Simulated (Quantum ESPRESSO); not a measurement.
## Relaxation of the atoms of ZnTe (F-43m, 2 atoms in the cell) at several settings

```
CELL_PARAMETERS angstrom
      0.00000     3.04248     3.04248
      3.04248     0.00000     3.04248
      3.04248     3.04248     0.00000
ATOMIC_POSITIONS crystal
  Zn 0.50000 0.50000 0.50000
  Te 0.25000 0.25000 0.25000
```

Base: Quantum ESPRESSO 7.5 with LDA (PZ), GBRV 1.5 ultrasoft (LDA) pseudopotentials. Its settings: ecutwfc = 50 Ry; ecutrho = 250 Ry; occupations = smearing; smearing = gauss; degauss = 0.00147 Ry; potentials = {Zn: zn_lda_v1.uspp.F.UPF, Te: te_lda_v1.uspp.F.UPF}; K_POINTS = automatic 6 6 6 0 0 0; conv_thr = 1e-11 Ry. Starting volume 28.16 Å³ per atom.

Each line gives the change from the base single point and the result:

- atoms moved at random; calculation: scf → relax; tprnfor: true → default; tstress: true → default; forc_conv_thr: default → 0.0039 Ry/bohr: largest force (vector length) 0.016 eV/Å; relaxation steps 5; free energy against the base single point 0.0 meV/atom.
- atoms moved at random; calculation: scf → relax; tprnfor: true → default; tstress: true → default; forc_conv_thr: default → 0.00019 Ry/bohr: largest force (vector length) 0.003 eV/Å; relaxation steps 7; free energy against the base single point 0.0 meV/atom.
- atoms moved at random; calculation: scf → relax; tprnfor: true → default; tstress: true → default; conv_thr: 1e-11 Ry → 7.3e-05 Ry; forc_conv_thr: default → 0.0012 Ry/bohr: largest force (vector length) 0.012 eV/Å; relaxation steps 5; free energy against the base single point 0.0 meV/atom.

The starting cell comes from a database of computed structures (which also holds hypothetical and non-ambient phases and stackings), without a prior relaxation at this level. Its lattice was rescaled by a random factor within 2.5 % of one.
